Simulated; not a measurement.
Band structure of La2Ti2O7 (P1, 22 atoms in the cell).

```xyz
22
Lattice="1.9770 -12.9760 0.0000 1.9770 12.9760 0.0000 0.0000 0.0000 5.6070" Properties=species:S:1:pos:R:3 pbc="T T T"
La     1.9024    -1.5633     4.1670
La     1.8993     1.4390     1.4187
La     1.9506    -5.2209     1.0337
La     1.9947     5.2278     3.8365
Ti     2.0238    11.3977     1.3399
Ti     1.9959   -11.3088     4.2064
Ti     1.9563     8.7884     3.9652
Ti     2.0311    -8.7207     1.1085
O      1.9695   -12.7808     2.7702
O      1.9781    12.7052     5.3833
O      2.0004    10.6033     2.9179
O      2.0427   -10.5091     0.2772
O      1.9326     7.6633     2.5931
O      1.9717    -7.6616     5.2714
O      1.9575    -1.2173     1.5003
O      1.9824     1.2514     4.1504
O      2.0161    -4.0121     4.0698
O      1.9059     3.9537     1.3516
O      2.0191    10.1608     0.2116
O      2.0040   -10.1398     3.0267
O      2.0134     7.3261     5.2313
O      1.9463    -7.3822     2.4562
```

Method: PBEsol, default PAW files made with PBE (plane waves).

Settings: kpoints.mp_grid.grid = 4 4 3; hamiltonian.xc = pbesol; hamiltonian.pseudopotentials = {kind: paw} (the program's default PAW files); scf.occupations.method = fermi_dirac; scf.occupations.width = 0.05 eV; kpoints.band_path.npoints = 6.

The starting cell comes from a database of published, mostly measured structures (it also holds non-ambient and calculated ones), without a prior relaxation at this level. Its atoms were displaced at random from the sites of space group no. 36.

**Question.** Predict the gap along the standard path and the places of the band edges.

**Answer.** The gap along the path is 0.88 eV, direct at Γ to within 0.01 eV. Another conduction valley lies within 0.1 eV, so the order of the valleys is not sure.

Levels in eV from the top of the valence band on the path, bands 85 to 92:
| point | 85 | 86 | 87 | 88 | 89 | 90 | 91 | 92 |
|---|---|---|---|---|---|---|---|---|
| Γ | -1.04 | -0.78 | -0.29 | -0.01 | 0.88 | 1.34 | 1.44 | 1.49 |
| X | -1.02 | -0.47 | -0.15 | -0.10 | 1.53 | 1.93 | 2.01 | 2.12 |
| S | -1.02 | -0.47 | -0.15 | -0.10 | 1.53 | 1.93 | 2.02 | 2.12 |
| R | -1.29 | -0.81 | -0.43 | -0.06 | 1.71 | 1.98 | 2.05 | 2.08 |
| A | -1.29 | -0.81 | -0.43 | -0.06 | 1.71 | 1.98 | 2.04 | 2.08 |
| Z | -1.06 | -0.84 | -0.67 | -0.50 | 0.91 | 1.27 | 1.49 | 1.64 |
| Y | -1.08 | -0.79 | -0.29 | 0.00 | 0.89 | 1.33 | 1.44 | 1.48 |
| X1 | -1.02 | -0.47 | -0.15 | -0.10 | 1.53 | 1.93 | 2.01 | 2.12 |
| A1 | -1.29 | -0.81 | -0.43 | -0.06 | 1.71 | 1.98 | 2.04 | 2.08 |
| T | -1.06 | -0.85 | -0.69 | -0.50 | 0.91 | 1.27 | 1.49 | 1.65 |

Keys are those of the program.
